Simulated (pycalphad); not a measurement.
An equivalent pycalphad script:

```python
from pycalphad import Database, equilibrium, calculate, variables as v
import numpy as np
db = Database('COST507.tdb')
comps = ['MG', 'CU', 'CR', 'AL', 'VA']
phases = ['AL11CR2', 'AL13CR2', 'AL4CR', 'AL8CR5_H', 'AL8CR5_L', 'AL9CR4_H', 'AL9CR4_L', 'ALCR2', 'ALCU_DELTA', 'ALCU_EPSILON', 'ALCU_ETA', 'ALCU_PRIME', 'ALCU_THETA', 'ALCU_ZETA', 'ALMG_BETA', 'ALMG_EPS', 'ALMG_GAMMA', 'BCC_A2', 'CUMG2', 'FCC_A1', 'GAMMA_D83', 'GAMMA_H', 'HCP_A3', 'LAVES_C15', 'LAVES_C36', 'LIQUID', 'QPHASE', 'SPHASE', 'TAU', 'VPHASE']
eq = equilibrium(db, comps, phases, {v.X('CU'): 0.0029, v.X('CR'): 0.0093, v.X('AL'): 0.0034, v.T: np.arange(1650, 349, -25), v.P: 101325, v.N: 1}, output=['HM', 'SM'])
```

Source of the numbers: pycalphad with the COST 507 light-alloy database (1999); pressure 1 atm. No gas phase is included, though pure Mg would boil below 1377 °C. The database dates from 1999; later assessments differ in places, in temperatures and in the compounds included. The system is extrapolated from its subsystems; higher-order compounds may be missing. Amounts are mole fractions of atoms. Diffusion is slow at the low end, where real alloys seldom reach equilibrium.

Results at three of the temperatures:

```
T = 1400.00 K, P = 101325 Pa, N = 1 mol of atoms
G = -80295 J/mol, H = 42416 J/mol, S = 87.65 J/(mol K)  (SER reference)
chemical potentials (J/mol): Mg -80016, Cu -165039, Cr -62197, Al -138089
phase             fraction      x(Mg)      x(Cu)      x(Cr)      x(Al)
LIQUID              0.9907     0.9937     0.0029   0.000416     0.0030
BCC_A2              0.0093      6e-05   3.05e-11     0.9516     0.0483
```

```
T = 725.00 K, P = 101325 Pa, N = 1 mol of atoms
G = -29560 J/mol, H = 11490 J/mol, S = 56.62 J/(mol K)  (SER reference)
chemical potentials (J/mol): Mg -29408, Cu -56836, Cr -25186, Al -62401
phase             fraction      x(Mg)      x(Cu)      x(Cr)      x(Al)
HCP_A3              0.9827     0.9990    0.00033   2.07e-05    0.00063
BCC_A2              0.0113   8.82e-05   1.75e-14     0.8240     0.1759
LAVES_C15           0.0041     0.3362     0.4698   4.11e-05     0.1940
CUMG2               0.0019     0.6667     0.3333       none       none
```

```
T = 350.00 K, P = 101325 Pa, N = 1 mol of atoms
G = -11716 J/mol, H = 1111 J/mol, S = 36.65 J/(mol K)  (SER reference)
chemical potentials (J/mol): Mg -11542, Cu -39675, Cr -10532, Al -41406
phase             fraction      x(Mg)      x(Cu)      x(Cr)      x(Al)
HCP_A3              0.9786     1.0000   3.35e-08   6.79e-06   9.86e-07
CUMG2               0.0087     0.6667     0.3333       none       none
ALCR2               0.0074       none       none     0.6667     0.3333
BCC_A2              0.0053   1.23e-05      1e-14     0.8224     0.1776
```

Changes of the phase set, refined by bisection:

| T (°C) | phases above | phases below |
|---|---|---|
| 646.1 | bcc + liquid | bcc + hcp + liquid |
| 489.2 | bcc + hcp + liquid | bcc + hcp + LAVES_C15 + liquid |
| 478.8 | bcc + hcp + LAVES_C15 + liquid | bcc + CUMG2 + hcp + LAVES_C15 |
| 237.9 | bcc + CUMG2 + hcp + LAVES_C15 | ALCR2 + bcc + CUMG2 + hcp |

Database names, with the compositions (at.%) that they take in these runs: LAVES_C15: Cu 46 Mg 33 Al 19-21; CUMG2: Mg 67 Cu 33; ALCR2: Cr 67 Al 33. BCC_A2 is bcc; HCP_A3 is hcp. An entry "none" or "no" means that the model of the phase leaves that element out.
